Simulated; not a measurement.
# Li5AuO4 (C2/m):Au_i (8-fold void), thermodynamic levels from a 80-atom cell

Aim: at which Fermi levels does Au_i (8-fold void) in Li5AuO4 (C2/m) change its charge? The model is a cell of 80 host atoms with 1 Au put in.

Calculated with an electronic-structure code; place-levels on HSE06 runs: charge-transition levels and formation energies with image-charge correction and potential alignment at the atomic sites.

In doubt: the hybrid run may have settled on a false gap or state (in some of the runs), so the values of those runs are not to be relied on.

## (1) The starting structure

The cell holds 81 atoms: 40 Li, 9 Au and 32 O. Cell: a = 9.403 Å, b = 9.404 Å, c = 9.396 Å, α = 90.0°, β = 102.9°, γ = 90.0°. It derives from Li5AuO4 (space group C2/m). Nearest the centre at fractional (0.712, 0.000, 0.462): Au81 at 0.00 Å, Li66 at 2.09 Å, Li64 at 2.09 Å, Li69 at 2.10 Å, Au52 at 2.10 Å, O56 at 2.33 Å, O60 at 2.33 Å, O73 at 2.33 Å.

Coordinates:

```xyz
81
Lattice="9.4027 0.0000 -0.0255 0.0000 9.4041 0.0000 -2.0756 0.0000 9.1636" Properties=species:S:1:pos:R:3 pbc="T T T"
Li   -0.5189    7.4521    2.2909
Li    1.8318    2.7501    2.2845
Li    0.0000    2.6571    0.0000
Li    2.3507    7.3591   -0.0064
Li    0.0000    6.7470    0.0000
Li    2.3507    2.0449   -0.0064
Li   -0.5189    1.9519    2.2909
Li    1.8318    6.6540    2.2845
Li    0.0000    0.0000    0.0000
Li    2.3507    4.7020   -0.0064
Au   -0.5189    4.7020    2.2909
Au    1.8318    0.0000    2.2845
O     0.9429    8.0179    1.1430
O     3.2936    3.3159    1.1366
O     0.3699    3.3159    3.4324
O     2.7206    8.0179    3.4260
O     0.9429    1.3861    1.1430
O     3.2936    6.0882    1.1366
O     0.3699    6.0882    3.4324
O     2.7206    1.3861    3.4260
Li   -1.5567    7.4521    6.8727
Li    0.7940    2.7501    6.8663
Li   -1.0378    2.6571    4.5818
Li    1.3129    7.3591    4.5754
Li   -1.0378    6.7470    4.5818
Li    1.3129    2.0449    4.5754
Li   -1.5567    1.9519    6.8727
Li    0.7940    6.6540    6.8663
Li   -1.0378    0.0000    4.5818
Li    1.3129    4.7020    4.5754
Au   -1.5567    4.7020    6.8727
Au    0.7940    0.0000    6.8663
O    -0.0949    8.0179    5.7248
O     2.2558    3.3159    5.7184
O    -0.6679    3.3159    8.0142
O     1.6828    8.0179    8.0078
O    -0.0949    1.3861    5.7248
O     2.2558    6.0882    5.7184
O    -0.6679    6.0882    8.0142
O     1.6828    1.3861    8.0078
Li    4.1824    7.4521    2.2782
Li    6.5331    2.7501    2.2718
Li    4.7013    2.6571   -0.0127
Li    7.0520    7.3591   -0.0191
Li    4.7013    6.7470   -0.0127
Li    7.0520    2.0449   -0.0191
Li    4.1824    1.9519    2.2782
Li    6.5331    6.6540    2.2718
Li    4.7013    0.0000   -0.0127
Li    7.0520    4.7020   -0.0191
Au    4.1824    4.7020    2.2782
Au    6.5331    0.0000    2.2718
O     5.6443    8.0179    1.1303
O     7.9950    3.3159    1.1239
O     5.0713    3.3159    3.4197
O     7.4219    8.0179    3.4133
O     5.6443    1.3861    1.1303
O     7.9950    6.0882    1.1239
O     5.0713    6.0882    3.4197
O     7.4219    1.3861    3.4133
Li    3.1446    7.4521    6.8599
Li    5.4953    2.7501    6.8536
Li    3.6635    2.6571    4.5691
Li    6.0142    7.3591    4.5627
Li    3.6635    6.7470    4.5691
Li    6.0142    2.0449    4.5627
Li    3.1446    1.9519    6.8599
Li    5.4953    6.6540    6.8536
Li    3.6635    0.0000    4.5691
Li    6.0142    4.7020    4.5627
Au    3.1446    4.7020    6.8599
Au    5.4953    0.0000    6.8536
O     4.6065    8.0179    5.7121
O     6.9572    3.3159    5.7057
O     4.0334    3.3159    8.0015
O     6.3841    8.0179    7.9951
O     4.6065    1.3861    5.7121
O     6.9572    6.0882    5.7057
O     4.0334    6.0882    8.0015
O     6.3841    1.3861    7.9951
Au    5.7348    0.0000    4.2162
```

Known beforehand: the electronic dielectric constant, principal values (3.02, 4.18, 4.33), and the static one, principal values (5.41, 8.74, 10.09), from a response run on this crystal (DFPT, PBEsol) at that run's own cell.

The cell's shortest repeat is 9.4 Å.

## (2) What was run first

A transition level is the Fermi level at which two charge states cost the same, so each charge needs its own total energy, at its own relaxed structure.

Random displacements of about 0.05 Å break the site symmetry at the start, so that the relaxation can reach a distorted minimum if there is one. Forces are taken at one point at (¼, ¼, ¼). The cell holds 1 electron fewer than the neutral one, with a uniform background that keeps it neutral on the whole.

One of the inputs; charge, spin and start change from state to state.

The input, qp1.relax/input.yaml:

```yaml
crystal:
  lattice:
    - [4.70134262, 0.0, -0.01274326]
    - [0.0, 9.40405317, 0.0]
    - [-1.03781253, 0.0, 4.58179354]
  atoms:
    - { symbol: Li, position: [0.0, 0.792435, 0.5] }
    - { symbol: Li, position: [0.5, 0.292435, 0.5] }
    - { symbol: Li, position: [0.0, 0.282546, 0.0] }
    - { symbol: Li, position: [0.5, 0.782546, 0.0] }
    - { symbol: Li, position: [0.0, 0.717454, 0.0] }
    - { symbol: Li, position: [0.5, 0.217454, 0.0] }
    - { symbol: Li, position: [0.0, 0.207565, 0.5] }
    - { symbol: Li, position: [0.5, 0.707565, 0.5] }
    - { symbol: Li, position: [0.0, 0.0, 0.0] }
    - { symbol: Li, position: [0.5, 0.5, 0.0] }
    - { symbol: Au, position: [0.0, 0.5, 0.5] }
    - { symbol: Au, position: [0.5, 0.0, 0.5] }
    - { symbol: O, position: [0.255797, 0.852602, 0.250181] }
    - { symbol: O, position: [0.755797, 0.352602, 0.250181] }
    - { symbol: O, position: [0.244203, 0.352602, 0.749819] }
    - { symbol: O, position: [0.744203, 0.852602, 0.749819] }
    - { symbol: O, position: [0.255797, 0.147398, 0.250181] }
    - { symbol: O, position: [0.755797, 0.647398, 0.250181] }
    - { symbol: O, position: [0.244203, 0.647398, 0.749819] }
    - { symbol: O, position: [0.744203, 0.147398, 0.749819] }
  supercell: [2, 1, 2]
  defects:
    - { interstitial: { symbol: Au, position: [0.711916, 0.0, 0.462084] } }
total_charge: 1
basis:
  ecutwfc: 420
  xc_grid: 2
hamiltonian:
  xc: pbesol
kpoints:
  mp_grid: { grid: [1, 1, 1], shift: [0.25, 0.25, 0.25] }
scf:
  occupations: { method: fixed }
  max_iter: 60
output:
  forces: true
  charged_corrections:
    epsilon: [[3.54, 0.0, 0.64], [0.0, 4.18, 0.0], [0.64, 0.0, 3.81]]
    static_epsilon: [[7.29, 0.0, 2.29], [0.0, 8.74, 0.0], [2.29, 0.0, 8.21]]
    defect_position: [0.711916, 0.0, 0.462084]
relax:
  f_tol: 0.02
  max_steps: 60
  random_displacement: { amplitude: 0.05, seed: 6012 }
checkpoint:
  write: "../qp1.relax.run"
  compress: false
  write_wavefunctions: true
  write_every: 100000
```

On the command line:

```
> dft run input.yaml --threads 9 --pin off --max-ram 56524MiB --backend cuda --events-out ev --progress --plain --runs-dir out
```

Exact exchange opens the gap and lessens the self-interaction that spreads bound carriers; this run is a single point that starts from the saved hybrid relaxation.

The run of this state that the levels use, under HSE06:

The input, qp1.hybq/input.yaml:

```yaml
crystal:
  checkpoint: "../qp1.hrelax.run"
  host: checkpoint
total_charge: 1
basis:
  ecutwfc: 420
  xc_grid: 2
hamiltonian:
  xc: hse06
kpoints:
  mp_grid: { grid: [1, 1, 1], shift: [0.25, 0.25, 0.25] }
scf:
  occupations: { method: fixed }
  max_iter: 60
output:
  forces: true
  charged_corrections:
    epsilon: [[3.54, 0.0, 0.64], [0.0, 4.18, 0.0], [0.64, 0.0, 3.81]]
    static_epsilon: [[7.29, 0.0, 2.29], [0.0, 8.74, 0.0], [2.29, 0.0, 8.21]]
    defect_position: [0.711916, 0.0, 0.462084]
  eigenvalues: true
  eigenstates: { localisation: true }
  populations: true
checkpoint:
  read: "../qp1.hrelax.run"
  write: "../qp1.hybq.run"
  compress: false
  write_wavefunctions: false
  write_every: 100000
```

Relaxations under PBEsol at one point at (¼, ¼, ¼); times on 1 × NVIDIA H100 80GB HBM3 with 9 threads of AMD EPYC 7R13 (Zen 3), shared host:

| charge | moment (μB) | occupations | outcome | steps | largest displacement against the far atoms (Å) | time |
| --- | --- | --- | --- | --- | --- | --- |
| 0 | 1 | fixed | converged | 21 | 1.05 | 35 s |
| +1 | 0 | fixed | converged | 13 | 1.12 | 15 s |
| +2 | 1 | fixed | converged | 7 | 0.44 | 12 s |
| +3 | 0 | fixed | converged | 9 | 0.44 | 12 s |

Relaxations under HSE06 at the zone centre alone; times on 1 × NVIDIA H100 80GB HBM3 with 9 threads of AMD EPYC 7R13 (Zen 3), shared host:

| charge | moment (μB) | occupations | outcome | steps | largest displacement against the far atoms (Å) | time |
| --- | --- | --- | --- | --- | --- | --- |
| 0 | 1 | fixed | converged | 6 | 1.06 | 63 s |
| +1 | 0 | fixed | converged | 6 | 1.18 | 38 s |
| +2 | 1 | fixed | converged | 6 | 0.44 | 48 s |
| +3 | 0 | fixed | converged | 5 | 0.44 | 28 s |

Single points under HSE06 at one point at (¼, ¼, ¼); times on 1 × NVIDIA H100 80GB HBM3 with 9 threads of AMD EPYC 7R13 (Zen 3), shared host:

| charge | moment (μB) | occupations | outcome | time |
| --- | --- | --- | --- | --- |
| 0 | 1 | fixed | converged | 26 s |
| +1 | 0 | fixed | converged | 10 s |
| +2 | 1 | fixed | converged | 30 s |
| +3 | 0 | fixed | converged | 12 s |

Distances (Å) from Au81 to the nearest atoms after relaxation with HSE06:

| charge | moment (μB) | 1. | 2. | 3. | 4. | 5. | 6. |
| --- | --- | --- | --- | --- | --- | --- | --- |
| 0 | 1 | Li 2.34 | O 2.42 | O 2.42 | Li 2.52 | Li 2.52 | Li 2.61 |
| +1 | 0 | O 2.32 | O 2.32 | Li 2.39 | Au 2.58 | Li 2.59 | Li 2.59 |
| +2 | 1 | O 2.21 | O 2.21 | O 2.22 | O 2.22 | Li 2.41 | Li 2.41 |
| +3 | 0 | O 2.04 | O 2.04 | O 2.04 | O 2.04 | Li 2.46 | Li 2.46 |

## (3) Placing the levels, HSE06

A charged cell interacts with its images and the background, and its potential has another zero than the host's. place-levels removes the first by a point-charge model, screened by the static dielectric constant since the ions have relaxed around the charge, and the second by comparing potentials at atoms far from the defect.

The host is a run of the defect-free crystal in the same cutoffs, grids and k-points, so that basis and sampling errors cancel in part in the differences. The host is run in a cell of 20 atoms on a matching mesh. Its band edges are searched through the zone by a band path, so the gap is smaller than, or equal to, that on the mesh. Chemical potentials are energies per atom of Au (fcc), run with the same functional and cutoff.

The input, levels.hybq.yaml:

```yaml
host:
  run: host.hybq.run
states: [q0_M1.hybq.run, qp1.hybq.run, qp2_M1.hybq.run, qp3.hybq.run]
geometry_from:
  q0_M1.hybq.run: q0_M1.hrelax.run
  qp1.hybq.run: qp1.hrelax.run
  qp2_M1.hybq.run: qp2_M1.hrelax.run
  qp3.hybq.run: qp3.hrelax.run
  host.hybq.run: host.hrelax.run
chemical_potentials:
  Au:
    energy: -13152.28492
    dataset: "<sha256 of the dataset>"
```

On the command line:

```
> dft place-levels levels.hybq.yaml -- --threads 9 --pin off --max-ram 56524MiB
```

Numbers of over 12 decimals in the logs are rounded to 6 here.

The program printed:

```text
[... repeated set-up lines and file paths are left out, and long positions are rounded to six places ...]
(+3/+2) 0.178 eV beneath the valence edge, in the valence band
(+2/+1) 0.157 eV above the valence edge, 3.762 eV under the conduction edge
(+1/0) 2.804 eV above the valence edge, 1.115 eV under the conduction edge
formation energy of charge +3: +2.024 eV with the Fermi level at the valence edge
formation energy of charge +2: +1.847 eV with the Fermi level at the valence edge
formation energy of charge +1: +2.004 eV with the Fermi level at the valence edge
formation energy of charge 0: +4.808 eV with the Fermi level at the valence edge
  edges by hse06, gap 3.919 eV; the host is sampled to repeats of 13.29 Å
  the defect's cells are sampled to repeats of 13.29 Å, like sampling
  charge +3: -144764.7621 eV with its correction of +3.978 eV, at epsilon [[7.29, 0, 2.29], [0, 8.74, 0], [2.29, 0, 8.21]], aligned at sites: +0.4791 eV, mean over 40 atomic sites at or beyond 4.70 Å from the defect at [0.7119, 0.0000, 0.4621], with +0.000000 [...]
  charge +2: -144760.5876 eV with its correction of +2.106 eV, at epsilon [[7.29, 0, 2.29], [0, 8.74, 0], [2.29, 0, 8.21]], aligned at sites: +0.4883 eV, mean over 40 atomic sites at or beyond 4.70 Å from the defect at [0.7119, 0.0000, 0.4621], with -0.009453 [...]
  charge +1: -144756.0789 eV with its correction of +0.750 eV, at epsilon [[7.29, 0, 2.29], [0, 8.74, 0], [2.29, 0, 8.21]], aligned at sites: +0.4676 eV, mean over 40 atomic sites at or beyond 4.70 Å from the defect at [0.7119, 0.0000, 0.4621], with +0.000000 [...]
  charge 0: +0.000 eV for its dipole among its images, +0.000 omitted
  of the host: (host) hybrid's levels can ripple along a path where its exchange mesh is coarse, and an extremum then takes the crest, of which none of its warnings tells: converge the edges in the exchange mesh (kpoints.mp_grid)
  of states[3] (qp3.hybq.run): how wide its charge is, is not read beside other atoms or cores, and a band state would take no correction. [...]
  of states[2] (qp2_M1.hybq.run): how wide its charge is, is not read beside other atoms or cores, and a band state would take no correction. [...]
  of states[1] (qp1.hybq.run): how wide its charge is, is not read beside other atoms or cores, and a band state would take no correction. [...]
  of states[0] (q0_M1.hybq.run): its displacements don't fall off away from the defect: farther atoms stand 0.03 Å off the host's places. [...]
```

Run time: 0.27 s. Hardware: 9 threads of AMD EPYC 7R13 (Zen 3), shared host.

Levels between the charges placed, in eV above the valence top:

|  | gap (eV) | (+3/+2) | (+2/+1) | (+1/0) |
| --- | --- | --- | --- | --- |
| HSE06 | 3.92 | -0.18 | 0.16 | 2.80 |

Corrections by state:

| charge | moment (μB) | image terms and alignment (eV) | band filling (eV) | ε used | over the lowest of its charge, as the program ranks them, band filling apart (eV) |
| --- | --- | --- | --- | --- | --- |
| +3 | 0.0 | 3.978 | - | principal values (5.41, 8.74, 10.09) | 0.000 |
| +2 | 1.0 | 2.106 | - | principal values (5.41, 8.74, 10.09) | 0.000 |
| +1 | 0.0 | 0.750 | - | principal values (5.41, 8.74, 10.09) | 0.000 |
| 0 | 1.0 | 0.000 | - | - | 0.000 |

From the program's caveats on the states, each cut to its opening words:

- charge +3, +2 (1 μB), +1: how wide its charge is, is not read beside other atoms or cores, and a band state would take no correction
- charge +3: its displacements don't fall off away from the defect: farther atoms stand 0.06 Å off the host's places
- charge +2 (1 μB): its displacements don't fall off away from the defect: farther atoms stand 0.036 Å off the host's places
- charge +2 (1 μB), 0 (1 μB): flagged: stability check not made
- charge +1: its displacements don't fall off away from the defect: farther atoms stand 0.017 Å off the host's places
- charge 0 (1 μB): its displacements don't fall off away from the defect: farther atoms stand 0.03 Å off the host's places

Chemical potentials of the elements' reference phases, run alike. Formation energy by charge state (elemental references; gap 3.92 eV):

| charge | at valence top (eV) | at conduction bottom (eV) | correction included (eV) |
| --- | --- | --- | --- |
| +3 | 2.02 | 13.78 | 3.98 |
| +2 | 1.85 | 9.68 | 2.11 |
| +1 | 2.00 | 5.92 | 0.75 |
| 0 | 4.81 | 4.81 | 0.00 |

(Fermi level (eV), lowest formation energy (eV)): (0.00, 1.85), (0.36, 2.36), (0.71, 2.72), (1.07, 3.07), (1.42, 3.43), (1.78, 3.78), (2.14, 4.14), (2.49, 4.50), (2.85, 4.81), (3.21, 4.81), (3.56, 4.81), (3.92, 4.81)

The lowest state changes at 0.16 eV (+2/+1) and 2.80 eV (+1/0) above the valence top.

## (4) What came out

```yaml
gap_of_the_host: 3.92 eV (HSE06)
level_plus_3_plus_2: 0.18 eV below the valence top
level_plus_2_plus_1: 0.16 eV above the valence top
level_plus_1_over_0: 2.80 eV above the valence top
lowest_of_the_charges_placed_just_above_the_valence_top_0p02_ev: +2
lowest_of_the_charges_placed_just_below_the_conduction_bottom_0p02_ev: 0
lowest_formation_energy_at_mid_gap_of_the_charges_run_elemental_references: 3.96 eV
```

In words: Of the charges placed (0, +1, +2 and +3), the lowest changes at 0.16 eV (+2/+1) and 2.80 eV (+1/0) above the valence top, in a gap of 3.92 eV. (+2/+1) lies nearer to a band edge than the share of the finite-size correction in it (1.36 eV), and that correction holds for a localised charge alone. Charges below 0 were not placed, so these runs say nothing of levels that involve them. States placed: +3 at 0 μB; +2 at 1 μB; +1 at 0 μB; 0 at 1 μB. Other spin states or structures, where not listed, weren't placed. Corrections reach 4.0 eV, so the cell is small for these charges and their levels are rough. At charge 0 and +1 the atom put in ends up to 1.0 Å from its starting place, so the name tells the start alone and the levels can join different sites. What this leaves open: one k-point off the zone centre stands for the whole zone; where a gas molecule sets a chemical potential or the host's formation energy, its binding is uncorrected; spin–orbit coupling, which can matter with heavy atoms, is left out.

[Logs are printed without paths, hosts, clocks, repeated set-up lines and the standing remarks that a program may print on its own settings, such as how far it seeks lower states.]

[Hosts, paths, dates, database ids (printed as entryN), source tags and the programs' standing remarks are cut or masked in the printed files.]

[Where a table of states has a column of steps, it counts the stored structures, which are thinned; the runs took as many ionic steps or more.]

[A defect's name tells the site on which it was built; relaxed atoms can leave that site.]

[For some hosts the program warned that the k-mesh of the response run may be too coarse for force constants and the static dielectric constant; such warnings are not shown here.]
